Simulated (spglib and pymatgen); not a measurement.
A powder of Ti6Ga16Ni7 is cubic.

Simulated powder pattern, Cu Kα, λ = 1.54184 Å (kinematic, ideal powder, no thermal factors, no anomalous dispersion; the 18 strongest lines at most, above 1 %, up to 2θ = 90°):

```tsv
2θ (°)	I/Imax (%)
14.94	6.5
26.03	6.1
30.14	7.8
37.14	10
39.48	39
43.15	100
45.23	17
45.91	12
51.09	13
59.91	6.8
62.67	9.5
66.95	7.5
68.52	5.0
72.63	9.1
79.12	13
80.60	13
84.51	4.7
84.99	6.1
```

### Question
Index the lines and give the lattice centring and cell parameters.

### Answer
Centring F, a = b = c = 11.8596 Å, α = β = γ = 90.00°. Lines: 14.94° (200), 26.03° (222), 30.14° (400), 37.14° (422), 39.48° (333)+(511), 43.15° (440), 45.23° (531), 45.91° (600)+(442), 51.09° (622), 59.91° (731)+(553), 62.67° (800), 66.95° (660)+(822), 68.52° (751)+(555), 72.63° (753)+(911), 79.12° (844), 80.60° (933)+(755), 84.51° (773)+(951), 84.99° (666)+(10 2 2). The structure behind the pattern has space group Fm-3m (No. 225); the lines alone need not fix it.

Structure: Materials Project mp-1194458, relaxed with DFT. (spglib and pymatgen; tolerance 0.01 Å.)
